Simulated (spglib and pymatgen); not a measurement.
**Ba₂NdRuO₆: a form to analyse**

A powder of Ba2NdRuO6 is cubic.

Simulated powder pattern, Fe Kα, λ = 1.93735 Å (kinematic, ideal powder, no thermal factors, no anomalous dispersion; the 18 strongest lines at most, above 1 %, up to 2θ = 90°):

| 2θ (°) | I/Imax (%) |
|---|---|
| 37.15 | 100 |
| 43.86 | 1.1 |
| 45.92 | 2.1 |
| 53.54 | 29 |
| 66.96 | 38 |
| 79.14 | 18 |

Question: Assign Miller indices and find the cell.

Answer: With 1/d² = (h² + k² + l²)/a², the values of sin²θ stand in the ratios 8 : 11 : 12 : 16 : 24 : 32. Centring F, a = b = c = 8.602 Å, α = β = γ = 90.00°. Lines: 37.15° (220), 43.86° (311), 45.92° (222), 53.54° (400), 66.96° (422), 79.14° (440). The structure behind the pattern has space group Fm-3m (No. 225); the lines alone need not fix it.

Structure: Materials Project mp-545735, relaxed with DFT. By spglib and pymatgen, symprec 0.01 Å.
